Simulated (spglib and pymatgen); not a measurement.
The cell below is in an arbitrary setting: basis, origin, orientation and order of atoms are not standard.

```xyz
28
Lattice="9.2225 1.3104 -0.6750 8.3220 4.2648 -7.2422 -0.1676 4.2200 5.9018" Properties=species:S:1:pos:R:3 pbc="T T T"
Co     6.2452     4.3201    -0.7557
Co    10.8564     4.9752    -1.0932
Co    15.2169     5.1974    -5.6973
Co     6.4862     4.7363     3.3455
Co     1.8750     4.0811     3.6830
Co    10.6057     4.5422    -5.3598
Ga    12.8970     5.3654    -4.7617
Ga     8.5651     4.1520    -1.6913
Ga     8.4090     3.8825    -4.3474
Ga     7.2477     2.0237    -0.6400
Ga    11.4500     3.6494    -3.1562
Ga     5.8924     3.2290     1.4293
Ga     2.5834     2.7588     1.6714
Ga    10.1451     6.2925     0.8684
Ga     4.3112     3.5315     3.5956
Ga    15.7080     6.6774    -3.7137
Ga    11.1493     7.4450    -1.4196
Ga     5.7541     2.8401    -2.7393
Ga     6.8361     5.8223     1.1106
Ga    10.0120     5.8681    -3.2968
Ga     8.6612     5.9411     3.0954
Ga     1.3342     1.1835    -0.2072
Ga    14.4584     7.9151    -1.6617
Ga    13.0531     5.6350    -2.1055
Ho     4.2905     1.5949    -0.4468
Ho     3.8817     5.3984     1.3513
Ho     8.8496     3.6577     1.2360
Ho     8.1903     7.0287    -1.2274
```

Question: Reduce this cell to its standard setting and name the space group.

Answer: Orthorhombic, point group mmm, Pearson symbol oS56; the primitive cell holds 28 atoms. Sites, in one of the equivalent choices of origin:

Space group Cmcm (No. 63); a = 12.5545 Å, b = 7.2840 Å, c = 9.3395 Å, α = 90.00°, β = 90.00°, γ = 90.00°

```tsv
atom	site	symmetry	x	y	z
Ho	8g	..m	0.3354	0.3330	0.2500
Ga	16h	1	0.1665	0.1678	0.0706
Ga	8f	m..	0.0000	0.6654	0.0588
Ga	4c	m2m	0.0000	0.1223	0.2500
Ga	8g	..m	0.1065	0.4423	0.2500
Co	8e	2..	0.3289	0.0000	0.0000
Co	4a	2/m..	0.0000	0.0000	0.0000
```

Coordinates from mp-14125 of the Materials Project (computed, not measured). Analysis: spglib and pymatgen, 0.01 Å.
